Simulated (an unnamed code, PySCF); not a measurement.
Potential energy curve for NaH, singlet.

Computed with: UHF/aug-cc-pVQZ (unnamed code); RHF/aug-cc-pVQZ (unnamed code); UKS-CAM-B3LYP = unrestricted CAM-B3LYP/aug-cc-pVQZ in the unnamed code; RKS-CAM-B3LYP = unnamed code with restricted CAM-B3LYP/aug-cc-pVQZ; UKS-PBE = unrestricted PBE/aug-cc-pVQZ run with the unnamed code; RKS-PBE = unnamed code with restricted PBE/aug-cc-pVQZ; UKS-B3LYP/6-31G* = unrestricted B3LYP/6-31G*, spherical d (PySCF); RKS-B3LYP/6-31G* = restricted B3LYP/6-31G*, spherical d run with PySCF; UKS-B3LYP/3-21G = PySCF with unrestricted B3LYP/3-21G; RKS-B3LYP/3-21G = PySCF with restricted B3LYP/3-21G.

Scanned distances (Å): 1.41, 1.53, 1.64, 1.70, 1.76, 1.82, 1.89, 1.93, 1.98, 2.07, 2.22, 2.37, 2.53, 2.85, 3.13, 3.45, 3.78, 4.19, 4.63, 5.15, 5.66, 6.69, 7.53.

Problem. Where does the unrestricted solution first break spin symmetry (<S²> of 0.01 or more)?

Solution. UHF: between 2.22 and 2.37 Å; UKS-CAM-B3LYP: between 2.53 and 2.85 Å; UKS-PBE: between 2.85 and 3.13 Å; UKS-B3LYP/6-31G*: between 2.53 and 2.85 Å; UKS-B3LYP/3-21G: between 2.53 and 2.85 Å.

```csv
R / Å,<S²> UHF,E(RHF) − E(UHF) / eV,<S²> UKS-CAM-B3LYP,E(RKS-CAM-B3LYP) − E(UKS-CAM-B3LYP) / eV,<S²> UKS-PBE,E(RKS-PBE) − E(UKS-PBE) / eV,<S²> UKS-B3LYP/6-31G*,E(RKS-B3LYP/6-31G*) − E(UKS-B3LYP/6-31G*) / eV,<S²> UKS-B3LYP/3-21G,E(RKS-B3LYP/3-21G) − E(UKS-B3LYP/3-21G) / eV
1.41,0.00,0.000,0.00,0.000,0.00,0.000,0.00,0.000,0.00,0.000
1.53,0.00,0.000,0.00,0.000,0.00,0.000,0.00,0.000,0.00,0.000
1.64,0.00,0.000,0.00,0.000,0.00,0.000,0.00,0.000,0.00,0.000
1.70,0.00,0.000,0.00,0.000,0.00,0.000,0.00,0.000,0.00,0.000
1.76,0.00,0.000,0.00,0.000,0.00,0.000,0.00,0.000,0.00,0.000
1.82,0.00,0.000,0.00,0.000,0.00,0.000,0.00,0.000,0.00,0.000
1.89,0.00,0.000,0.00,0.000,0.00,0.000,0.00,0.000,0.00,0.000
1.93,0.00,0.000,0.00,0.000,0.00,0.000,0.00,0.000,0.00,0.000
1.98,0.00,0.000,0.00,0.000,0.00,0.000,0.00,0.000,0.00,0.000
2.07,0.00,0.000,0.00,0.000,0.00,0.000,0.00,0.000,0.00,0.000
2.22,0.00,0.000,0.00,0.000,0.00,0.000,0.00,0.000,0.00,0.000
2.37,0.12,0.004,0.00,0.000,0.00,0.000,0.00,0.000,0.00,0.000
2.53,0.38,0.051,0.00,0.000,0.00,0.000,0.00,0.000,0.00,0.000
2.85,0.69,0.265,0.06,0.001,0.00,0.000,0.12,0.005,0.10,0.003
3.13,0.83,0.519,0.35,0.055,0.21,0.015,0.35,0.059,0.35,0.056
3.45,0.91,0.830,0.56,0.177,0.41,0.071,0.54,0.166,0.55,0.166
3.78,0.95,1.143,0.71,0.336,0.56,0.149,0.67,0.300,0.69,0.306
4.19,0.98,1.498,0.84,0.547,0.68,0.251,0.78,0.470,0.80,0.487
4.63,0.99,1.827,0.92,0.764,0.77,0.351,0.86,0.640,0.88,0.671
5.15,1.00,2.150,0.97,0.993,0.85,0.449,0.93,0.813,0.95,0.862
5.66,1.00,2.407,0.99,1.180,1.00,0.540,0.98,0.954,0.99,1.022
6.69,1.00,2.788,1.00,1.451,1.00,0.663,1.00,1.148,1.00,1.236
7.53,1.00,3.002,1.00,1.597,1.00,0.714,1.00,1.231,1.00,1.326
```
